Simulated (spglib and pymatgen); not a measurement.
**NaNd3GeS7: a form to analyse**

A powder of NaNd3GeS7 is hexagonal.

Simulated powder pattern, Cu Kα, λ = 1.54184 Å (kinematic, ideal powder, no thermal factors, no anomalous dispersion; the 18 strongest lines at most, above 1 %, up to 2θ = 90°):

```json
[
 {"2θ (°)": "18.10", "I/Imax (%)": "16"},
 {"2θ (°)": "19.91", "I/Imax (%)": "32"},
 {"2θ (°)": "22.98", "I/Imax (%)": "30"},
 {"2θ (°)": "25.09", "I/Imax (%)": "100"},
 {"2θ (°)": "26.45", "I/Imax (%)": "23"},
 {"2θ (°)": "30.47", "I/Imax (%)": "20"},
 {"2θ (°)": "33.81", "I/Imax (%)": "20"},
 {"2θ (°)": "34.85", "I/Imax (%)": "39"},
 {"2θ (°)": "35.21", "I/Imax (%)": "18"},
 {"2θ (°)": "36.32", "I/Imax (%)": "35"},
 {"2θ (°)": "36.67", "I/Imax (%)": "35"},
 {"2θ (°)": "39.54", "I/Imax (%)": "32"},
 {"2θ (°)": "40.78", "I/Imax (%)": "29"},
 {"2θ (°)": "46.96", "I/Imax (%)": "15"},
 {"2θ (°)": "48.12", "I/Imax (%)": "19"},
 {"2θ (°)": "49.34", "I/Imax (%)": "22"},
 {"2θ (°)": "50.99", "I/Imax (%)": "15"},
 {"2θ (°)": "66.52", "I/Imax (%)": "15"}
]
```

Task: What lattice and cell parameters give these lines?

Result: Centring P, a = b = 10.2967 Å, c = 5.8672 Å, α = β = 90.00°, γ = 120.00°. Lines: 18.10° (1 0 -1 1), 19.91° (2 0 -2 0), 22.98° (1 1 -2 1), 25.09° (2 0 -2 1), 26.45° (1 2 -3 0)+(2 1 -3 0), 30.47° (0002), 33.81° (3 0 -3 1), 34.85° (2 2 -4 0), 35.21° (1 1 -2 2), 36.32° (1 3 -4 0)+(3 1 -4 0), 36.67° (2 0 -2 2), 39.54° (3 1 -4 1)+(1 3 -4 1), 40.78° (1 2 -3 2)+(2 1 -3 2), 46.96° (2 2 -4 2), 48.12° (3 1 -4 2)+(1 3 -4 2), 49.34° (1 4 -5 1)+(4 1 -5 1), 50.99° (2 0 -2 3), 66.52° (5 1 -6 2)+(1 5 -6 2). The structure behind the pattern has space group P6₃ (No. 173); the lines alone need not fix it.

Structure: Materials Project mp-1190540, relaxed with DFT. (spglib and pymatgen; tolerance 0.01 Å.)
